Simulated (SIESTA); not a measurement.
Band structure of YMg₆Cu (Amm2, 8 atoms in the cell).

```xyz
8
Lattice="4.9658 0.0000 0.0000 0.0000 3.1879 5.6309 0.0000 -3.1879 5.6309" Properties=species:S:1:pos:R:3 pbc="T T T"
Y      0.0000     0.0000     9.2394
Mg     0.0000     1.5332     6.5126
Mg     0.0000    -1.5332     6.5126
Mg     0.0000     0.0000     3.7950
Mg     2.4829     1.5389     4.7759
Mg     2.4829    -1.5389     4.7759
Mg     2.4829     0.0000     1.9082
Cu     2.4829     0.0000     7.5275
```

Method of the run: GGA PBEsol, numerical atomic orbitals DZP, PseudoDojo PBEsol standard norm-conserving potentials (rewritten from UPF to PSML) in SIESTA 5.4.2.

Settings: XC.functional = GGA; XC.authors = PBEsol; potentials = PseudoDojo PBEsol standard; PAO.BasisSize = DZP; PAO.EnergyShift = 0.01 Ry; MeshCutoff = 300 Ry; kgrid.MonkhorstPack = 4 3 3; OccupationFunction = MP; OccupationMPOrder = 0; ElectronicTemperature = 2320.9 K; MaxSCFIterations = 150; SCF.Mixer.Method = Pulay; SCF.Mixer.Weight = 0.1; SCF.Mixer.History = 8.

The starting cell comes from a database of computed structures (which also holds hypothetical and non-ambient phases and stackings), without a prior relaxation at this level. Spin polarisation is off. Values carry the incompleteness of an atom-centred basis.

Levels in eV from the Fermi level, bands 42 to 47:
```tsv
point	42	43	44	45	46	47
Γ	-1.82	-1.45	-1.37	-0.98	-0.10	0.80
X	-0.84	-0.60	-0.48	-0.20	0.63	1.09
S	-0.65	-0.47	-0.09	0.46	0.58	0.66
R	-1.92	-1.56	-1.48	-1.42	0.35	1.44
A	-2.50	-2.40	-0.22	0.36	0.45	0.53
Z	-1.30	-1.11	-1.10	-1.08	-0.54	-0.45
Y	-0.76	-0.43	-0.22	0.34	0.56	0.79
X1	-0.84	-0.60	-0.48	-0.20	0.63	1.09
A1	-2.50	-2.40	-0.22	0.36	0.45	0.53
T	-2.20	-1.53	-1.45	-1.14	0.54	1.42
```

Bands cross the Fermi level along this path, so the cell is metallic at this level.

Higher empty bands are left out: an atom-centred basis made for the valence describes them poorly.
